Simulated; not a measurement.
Input (CCSD(T)/def2-SVPD):

Input for the program:
```yaml
crystal:
  periodic: [false, false, false]
  atoms:
    - {symbol: Be, position_ang: [-1.08798681, -0.64175935, 0.00467535]}
    - {symbol: Be, position_ang: [1.09965026, -0.62090850, 0.02888198]}
    - {symbol: Be, position_ang: [-0.01166345, 1.26266785, -0.03355733]}
basis:
  gaussian:
    orbitals: def2-SVPD
total_charge: -1
magnetization: {spin_polarized: true, initial_magnetization: 1}
correlation: {method: ccsd_t, electrons: outside_noble_gas}
```

End of the output:

```
mean field evaluation 480: about -1189.0479 eV, gradient 1.4e-2 eV
mean field evaluation 512: about -1188.2983 eV, gradient 1.5e-1 eV
mean field evaluation 544: about -1188.2855 eV, gradient 2.5e-1 eV
mean field evaluation 576: about -1188.8183 eV, gradient 1.4e0 eV
mean field evaluation 608: about -1189.2481 eV, gradient 5.4e-1 eV
mean field evaluation 640: about -1188.8364 eV, gradient 1.5e0 eV
mean field evaluation 672: about -1189.3958 eV, gradient 5.5e-1 eV
mean field evaluation 704: about -1189.0156 eV, gradient 3.7e-1 eV
mean field evaluation 736: about -1189.0206 eV, gradient 7.9e-1 eV
mean field evaluation 768: about -1188.9751 eV, gradient 3.3e-1 eV
mean field evaluation 800: about -1188.6356 eV, gradient 1.2e0 eV
mean field evaluation 832: about -1188.3879 eV, gradient 1.8e-1 eV
mean field evaluation 864: about -1188.1627 eV, gradient 3.6e-2 eV
mean field evaluation 896: about -1189.4536 eV, gradient 4.2e-2 eV
mean field -1189.55571997 eV, -43.7153663990 hartree, gradient 5.1e-6 eV, S^2 2.247814; 25 other end points of the search recorded, 0 dependent functions left out
determinant -1189.55571997 eV, -43.7153663990 hartree, with singles and doubles -1192.40086956 eV, -43.8199237179 hartree
determinant -1189.53117578 eV, -43.7144644168 hartree, with singles and doubles -1192.39365777 eV, -43.8196586894 hartree
determinant -1189.45359039 eV, -43.7116132061 hartree, with singles and doubles -1192.41691944 eV, -43.8205135403 hartree
determinant -1189.34828885 eV, -43.7077434459 hartree, with singles and doubles -1192.07942788 eV, -43.8081109540 hartree
determinant -1189.34100298 eV, -43.7074756952 hartree, with singles and doubles -1192.31446286 eV, -43.8167483304 hartree
determinant -1189.04790253 eV, -43.6967044522 hartree, with singles and doubles -1191.84652984 eV, -43.7995521089 hartree
determinant -1188.93823468 eV, -43.6926742330 hartree, with singles and doubles -1192.03411001 eV, -43.8064455532 hartree
determinant -1188.39489427 eV, -43.6727068414 hartree, with singles and doubles -1190.98678461 eV, -43.7679570545 hartree
determinant -1188.36697852 eV, -43.6716809566 hartree, with singles and doubles -1191.15482381 eV, -43.7741323812 hartree
determinant -1189.55571997 eV, -43.7153663990 hartree, with singles and doubles -1192.49365910 eV, -43.8233336708 hartree
determinant -1189.53117578 eV, -43.7144644168 hartree, with singles and doubles -1192.47386242 eV, -43.8226061562 hartree
determinant -1189.45359039 eV, -43.7116132061 hartree, with singles and doubles -1192.49488467 eV, -43.8233787096 hartree
determinant -1189.34828885 eV, -43.7077434459 hartree, with singles and doubles -1192.17028084 eV, -43.8114497387 hartree
determinant -1189.34100298 eV, -43.7074756952 hartree, with singles and doubles -1192.32445789 eV, -43.8171156411 hartree
determinant -1188.93823468 eV, -43.6926742330 hartree, with singles and doubles -1192.17871255 eV, -43.8117595986 hartree
mean field evaluation 928: about -1189.4536 eV, gradient 1.1e-5 eV
3 core orbitals not correlated
reference -1189.45359039 eV, -43.7116132062 hartree; 4, 3 occupied and 29, 30 virtual orbitals, 462 factors
second order -1.87948251 eV of doubles, -0.00000000 eV of singles
coupled cluster: 0.08 GiB planned
cycle   1  -3.04129978 eV  change   -5.5e-6 eV  update   1.1e-5
cycle   2  -3.04130100 eV  change   -1.2e-6 eV  update   5.5e-6
cycle   3  -3.04130253 eV  change   -1.5e-6 eV  update   4.3e-6
cycle   4  -3.04130646 eV  change   -3.9e-6 eV  update   3.3e-6
cycle   5  -3.04131032 eV  change   -3.9e-6 eV  update   2.2e-6
coupled cluster: 0.08 GiB planned
perturbative correction -0.29163204 eV, -0.0107172797 hartree
WARN: the results are in doubt because among natural orbitals full CI differs from the method by -0.114 eV
Total energy: -1192.78653275 eV, -43.8340965788 hartree
In doubt: among natural orbitals full CI differs from the method by -0.114 eV
```

This state (charge -1, doublet) is run at the relaxed geometry of the species with charge 0 and multiplicity 1.

The program attaches cautions to this result: large difference.

The determinant is spin-contaminated: <S^2> is 2.17 against 0.75 for a pure state.
